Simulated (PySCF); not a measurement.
Gas-phase reaction: SiH₂Cl₂ + 2 H₂O + O₂ = Si(OH)₄ + 2 HCl

Method: PySCF energies plus ideal-gas RRHO corrections (1 bar). † marks an energy on the PBE0/def2-TZVP geometry and frequencies; other levels use their own. 6-31G* has spherical d functions here. Open shells (unrestricted): O₂ (multiplicity 3); the rest are closed-shell singlets. B3LYP is the form with VWN-RPA correlation. The harmonic model lacks anharmonicity and excited electronic states, which grow with temperature; levels with a mode under 35 cm⁻¹ are left out. Internal rotation in Si(OH)₄ is treated as a harmonic vibration of one conformer, which makes the entropy rough.

ΔH° and ΔS° at 298 K: B3LYP/6-31G* -628 kJ, -169 J/K; B3LYP/def2-TZVP† -676 kJ, -166 J/K; BLYP/def2-TZVP† -642 kJ, -166 J/K; HF/6-31G* -604 kJ, -170 J/K.

Problem. With the heat capacities included, give log10 K (1 bar) at 600, 800, 1400, 1800, 2500 K from B3LYP/6-31G*, B3LYP/def2-TZVP†, BLYP/def2-TZVP†, HF/6-31G*.

Solution. 
```
T (K)  B3LYP/6-31G*  B3LYP/def2-TZVP†  BLYP/def2-TZVP†  HF/6-31G*
-----  ------------  ----------------  ---------------  ---------
600            46.0              50.4             47.4       43.9
800            32.5              35.8             33.6       30.9
1400           15.4              17.4             16.1       14.5
1800           10.4              12.0             11.0        9.7
2500            5.6               6.8              6.1        5.1
```
